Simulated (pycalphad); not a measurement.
## Effect of Zr content in V-Zr

All values are pycalphad results on the COST 507 light-alloy database (1999) (1 atm), not direct measurements. The data set is of 1999 and partly superseded. Phase fractions are per mole of atoms.

One of these alloys has its liquidus at 2003 K, its solidus at 1553 K, and holds BCC_A2 0.54, V2ZR 0.46 at 900 K. Which?
A) V-5.15Zr (at.%)
B) V-10.3Zr (at.%)
C) V-41.2Zr (at.%)
D) V-15.45Zr (at.%)

D, V-15.45Zr (at.%). The others: V-5.15Zr (at.%), liquidus 2118, solidus 1553; V-10.3Zr (at.%), liquidus 2058, solidus 1553; V-41.2Zr (at.%), liquidus 1702, solidus 1510

Database names, with the compositions (at.%) that they take in these runs: V2ZR: V 67 Zr 33. BCC_A2 is bcc.
